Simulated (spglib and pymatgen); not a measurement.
Simulated powder pattern, Fe Kα, λ = 1.93735 Å (kinematic, ideal powder, no thermal factors, no anomalous dispersion; the 14 strongest lines at most, above 1 %, up to 2θ = 90°):

```tsv
2θ (°)	I/Imax (%)
24.49	63
40.53	100
47.93	99
50.20	4.7
58.66	7.6
64.52	16
73.73	38
79.03	33
87.69	23
```

To which candidate does the pattern belong?
A) NdHoAl4, F-43m (No. 216), a = b = c = 7.9104 Å, α = β = γ = 90.00°
B) LaNdAl4, F-43m (No. 216), a = b = c = 8.0773 Å, α = β = γ = 90.00°
C) Ho2AlFe3, R-3m, hexagonal axes (No. 166), a = b = 5.2447 Å, c = 12.9599 Å, α = β = 90.00°, γ = 120.00°
D) DyHoAl4, F-43m (No. 216), a = b = c = 7.8145 Å, α = β = γ = 90.00°

A, NdHoAl4, F-43m (No. 216), a = b = c = 7.9104 Å, α = β = γ = 90.00°

Other candidates: Ho2AlFe3, DFT-relaxed, Materials Project mp-1223966; LaNdAl4, DFT-relaxed, Materials Project mp-1222785; DyHoAl4, DFT-relaxed, Materials Project mp-1225500.

Coordinates from mp-1220051 of the Materials Project (computed, not measured). By spglib and pymatgen, symprec 0.01 Å.
